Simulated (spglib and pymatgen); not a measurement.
# VPO5 structure problem

The cell below is in an arbitrary setting: basis, origin, orientation and order of atoms are not standard.

```
CELL_PARAMETERS angstrom
      0.00000    -7.63986     0.00000
      3.81613     0.00000     6.28132
     -3.52538    -3.81993     0.00000
ATOMIC_POSITIONS crystal
  O  0.05561 0.79912 0.52810
  O  0.40808 0.51789 0.29524
  O  0.99988 0.34781 0.07324
  O  0.38888 0.01789 0.29524
  O  0.51206 0.68285 0.68424
  O  0.01908 0.84781 0.07324
  O  0.35235 0.06658 0.84038
  O  0.50849 0.29912 0.52810
  O  0.89947 0.56658 0.84038
  O  0.89590 0.18285 0.68424
  P  0.31104 0.18285 0.68424
  P  0.09692 0.68285 0.68424
  V  0.20398 0.93285 0.18424
  V  0.70398 0.43285 0.18424
```

Problem. What is the symmetry of this crystal? Give space group, standard cell and sites.

Solution. Monoclinic, point group 2/m, Pearson symbol mS28; the primitive cell holds 14 atoms. Sites, in one of the equivalent choices of origin:

Space group C2/c (No. 15); a = 7.0507 Å, b = 7.6399 Å, c = 7.0652 Å, α = γ = 90.00°, β = 117.25°

| atom | site | symmetry | x | y | z |
|---|---|---|---|---|---|
| V | 4a | -1 | 0.0000 | 0.0000 | 0.0000 |
| P | 4e | 2 | 0.0000 | 0.6429 | 0.2500 |
| O | 8f | 1 | 0.0295 | 0.2404 | 0.5850 |
| O | 8f | 1 | 0.3057 | 0.0236 | 0.1337 |
| O | 4e | 2 | 0.0000 | 0.0581 | 0.2500 |

Structure: Materials Project mp-1216303, relaxed with DFT. Analysis: spglib and pymatgen, 0.01 Å.
